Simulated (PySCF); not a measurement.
Gas-phase reaction: 2 Si2N + 6 H2 → N2 + 2 Si2H6

Method: PySCF energies plus ideal-gas RRHO corrections (1 bar). † marks an energy on the PBE0/def2-TZVP geometry and frequencies; other levels use their own. 6-31G* has spherical d functions here. Open shells (unrestricted): Si2N (multiplicity 2); the rest are closed-shell singlets. Spin-orbit splitting is ignored; it lowers the true energy and changes the entropy of Si2N. B3LYP is the form with VWN-RPA correlation.

B3LYP/def2-TZVP† gives ΔH°(298 K) = -589 kJ.

**Question.** What do ωB97X-V/def2-TZVP†, PBE0/def2-QZVP†, B3LYP/6-31G* give?

**Answer.** ωB97X-V/def2-TZVP†: -754 kJ; PBE0/def2-QZVP†: -678 kJ; B3LYP/6-31G*: -594 kJ. For scale, ΔH°(298 K) is -589 kJ at this level, -645 kJ at ωB97M-V/def2-TZVP†, and runs from -754 to -502 kJ over the 13 levels computed.
